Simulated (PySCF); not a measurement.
Ligand exchange on a metal centre used in film growth or etching (Zr OCH3-SH). Isolated molecules, 0 K electronic values unless said otherwise. One relaxed conformer stands for each flexible species; it need not be the lowest.

Level of theory: B3LYP-D3(BJ)/def2-TZVP // PBE-D3(BJ)/def2-SVP in PySCF. All candidates: neutral, multiplicity 1. B3LYP has the VWN-RPA correlation part, as in Gaussian. 

The HOMO is -6.59 eV, the HOMO–LUMO gap comes out as 5.92 eV and the LUMO is -0.67 eV.

Which member has these values?
A. [Zr(OCH3)(SH)3]
B. [Zr(OCH3)3(SH)]
C. [Zr(OCH3)4]

B, [Zr(OCH3)3(SH)]. The others give [Zr(OCH3)(SH)3]: -7.20 eV, 5.17 eV, -2.03 eV; [Zr(OCH3)4]: -7.29 eV, 7.17 eV, -0.12 eV
